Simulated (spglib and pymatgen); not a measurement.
Simulated powder pattern, Cu Kα1, λ = 1.54056 Å (kinematic, ideal powder, no thermal factors, no anomalous dispersion; the 14 strongest lines at most, above 1 %, up to 2θ = 90°):

| 2θ (°) | I/Imax (%) |
|---|---|
| 21.07 | 17 |
| 29.73 | 47 |
| 29.96 | 100 |
| 30.21 | 49 |
| 30.35 | 99 |
| 42.90 | 53 |
| 43.45 | 24 |
| 52.66 | 20 |
| 53.40 | 22 |
| 53.51 | 20 |
| 53.75 | 21 |
| 53.83 | 22 |
| 62.26 | 15 |
| 63.15 | 15 |

**Question.** Pick the candidate that matches the pattern.
A) YSb(PbO3)2, C2/m (No. 12), a = 10.1776 Å, b = 5.9117 Å, c = 6.0063 Å, α = γ = 90.00°, β = 125.12°
B) SbPbBrO2, Cmcm (No. 63), a = 5.7572 Å, b = 12.9228 Å, c = 5.5699 Å, α = β = γ = 90.00°
C) TmSb(PbO3)2, C2/m (No. 12), a = 10.1428 Å, b = 5.8953 Å, c = 5.9406 Å, α = γ = 90.00°, β = 125.21°
D) TmSb(PbO3)2, R-3, hexagonal axes (No. 148), a = b = 5.9065 Å, c = 14.3323 Å, α = β = 90.00°, γ = 120.00°

**Answer.** A, YSb(PbO3)2, C2/m (No. 12), a = 10.1776 Å, b = 5.9117 Å, c = 6.0063 Å, α = γ = 90.00°, β = 125.12°

Other candidates: TmSb(PbO3)2, DFT-relaxed, Materials Project mp-1080812; SbPbBrO2, DFT-relaxed, Materials Project mp-1206466; TmSb(PbO3)2, DFT-relaxed, Materials Project mp-1079670.

The structure is the DFT-relaxed one (GGA, GGA+U or r2SCAN) of Materials Project entry mp-1078392. Worked out with spglib and pymatgen to 0.01 Å.
